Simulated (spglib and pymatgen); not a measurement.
## La$_{2}$(SO$_{4}$)$_{3}$: one structure

Given:

```
La2(SO4)3
1.0
    4.84211     2.79560     8.20192
   -4.84211     2.79560     8.20192
    0.00000    -5.59119     8.20192
La S O
4 6 24
Direct
  0.35505   0.35505   0.35505
  0.64495   0.64495   0.64495
  0.14495   0.14495   0.14495
  0.85505   0.85505   0.85505
  0.54212   0.95787   0.25000
  0.45787   0.04213   0.75000
  0.25000   0.54213   0.95787
  0.75000   0.45787   0.04213
  0.95787   0.25000   0.54212
  0.04213   0.75000   0.45787
  0.51436   0.10698   0.27487
  0.48564   0.89302   0.72513
  0.27487   0.51436   0.10698
  0.72513   0.48564   0.89302
  0.10698   0.27487   0.51436
  0.89302   0.72513   0.48564
  0.22513   0.39302   0.98564
  0.77487   0.60698   0.01436
  0.39302   0.98564   0.22513
  0.60698   0.01436   0.77487
  0.98564   0.22513   0.39302
  0.01436   0.77487   0.60698
  0.43257   0.19446   0.60000
  0.56743   0.80554   0.40000
  0.60000   0.43257   0.19446
  0.40000   0.56743   0.80554
  0.19446   0.60000   0.43257
  0.80554   0.40000   0.56743
  0.90000   0.30554   0.06743
  0.10000   0.69446   0.93257
  0.30554   0.06743   0.90000
  0.69446   0.93257   0.10000
  0.06743   0.90000   0.30554
  0.93257   0.10000   0.69446
```

Task: What is the symmetry of this crystal? Give space group, standard cell and sites.

Result: Trigonal, point group -3m, Pearson symbol hR34; the primitive cell holds 34 atoms. Sites, in one of the equivalent choices of origin:

Space group R-3c, hexagonal axes (No. 167); a = b = 9.6842 Å, c = 24.6058 Å, α = β = 90.00°, γ = 120.00°

```tsv
atom	site	symmetry	x	y	z
La	12c	3.	0.0000	0.0000	0.1450
S	18e	.2	0.2921	0.2921	0.2500
O	36f	1	0.1918	0.2156	0.2013
O	36f	1	0.2145	0.0236	0.0910
```

The structure is the DFT-relaxed one (GGA, GGA+U or r2SCAN) of Materials Project entry mp-2713773. Worked out with spglib and pymatgen to 0.01 Å.
